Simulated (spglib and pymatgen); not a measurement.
# Sc$_{4}$Co$_{4}$Ge$_{7}$ structure problem

```cif
data_Co8Ge14Sc8
_chemical_formula_sum 'Sc8 Co8 Ge14'
_space_group_name_H-M_alt 'P 1'
_space_group_IT_number 1
_cell_length_a 9.73376
_cell_length_b 9.73376
_cell_length_c 9.73376
_cell_angle_alpha 94.138
_cell_angle_beta 94.138
_cell_angle_gamma 148.835
loop_
_space_group_symop_operation_xyz
  'x, y, z'
loop_
_atom_site_label
_atom_site_type_symbol
_atom_site_fract_x
_atom_site_fract_y
_atom_site_fract_z
_atom_site_occupancy
Sc1 Sc 0.13973 0.13973 0.27946 1
Sc2 Sc 0.86027 0.86027 0.72054 1
Sc3 Sc 0.13973 0.86027 0.00000 1
Sc4 Sc 0.86027 0.13973 0.00000 1
Sc5 Sc 0.50000 0.69614 0.19614 1
Sc6 Sc 0.50000 0.30386 0.80386 1
Sc7 Sc 0.69614 0.50000 0.19614 1
Sc8 Sc 0.30386 0.50000 0.80386 1
Co1 Co 0.39811 0.89811 0.79622 1
Co2 Co 0.60189 0.10189 0.20378 1
Co3 Co 0.89811 0.10189 0.50000 1
Co4 Co 0.10189 0.89811 0.50000 1
Co5 Co 0.10189 0.60189 0.20378 1
Co6 Co 0.89811 0.39811 0.79622 1
Co7 Co 0.60189 0.39811 0.50000 1
Co8 Co 0.39811 0.60189 0.50000 1
Ge1 Ge 0.29305 0.29305 0.58610 1
Ge2 Ge 0.70695 0.70695 0.41390 1
Ge3 Ge 0.29305 0.70695 0.00000 1
Ge4 Ge 0.70695 0.29305 0.00000 1
Ge5 Ge 0.00000 0.29131 0.29131 1
Ge6 Ge 0.00000 0.70869 0.70869 1
Ge7 Ge 0.29131 0.00000 0.29131 1
Ge8 Ge 0.70869 0.00000 0.70869 1
Ge9 Ge 0.50000 0.90619 0.40619 1
Ge10 Ge 0.50000 0.09381 0.59381 1
Ge11 Ge 0.90619 0.50000 0.40619 1
Ge12 Ge 0.09381 0.50000 0.59381 1
Ge13 Ge 0.74760 0.74760 0.00000 1
Ge14 Ge 0.25240 0.25240 0.00000 1
```

Find the space group, the conventional cell and the occupied Wyckoff positions.

Tetragonal, point group 4/mmm, Pearson symbol tI60; the primitive cell holds 30 atoms. Sites, in one of the equivalent choices of origin:

Space group I4/mmm (No. 139); a = b = 13.2597 Å, c = 5.2294 Å, α = β = γ = 90.00°

```json
[
 {"atom": "Sc", "site": "8h", "symmetry": "m.2m", "x": "0.1397", "y": "0.1397", "z": "0.0000"},
 {"atom": "Sc", "site": "8j", "symmetry": "m2m.", "x": "0.0000", "y": "0.1961", "z": "0.5000"},
 {"atom": "Co", "site": "16k", "symmetry": "..2", "x": "0.1481", "y": "0.3519", "z": "0.2500"},
 {"atom": "Ge", "site": "8h", "symmetry": "m.2m", "x": "0.2931", "y": "0.2931", "z": "0.0000"},
 {"atom": "Ge", "site": "8i", "symmetry": "m2m.", "x": "0.0000", "y": "0.2913", "z": "0.0000"},
 {"atom": "Ge", "site": "8j", "symmetry": "m2m.", "x": "0.0938", "y": "0.5000", "z": "0.0000"},
 {"atom": "Ge", "site": "4e", "symmetry": "4mm", "x": "0.0000", "y": "0.0000", "z": "0.2524"}
]
```

The structure is the DFT-relaxed one (GGA, GGA+U or r2SCAN) of Materials Project entry mp-1192696. Analysis: spglib and pymatgen, 0.01 Å.
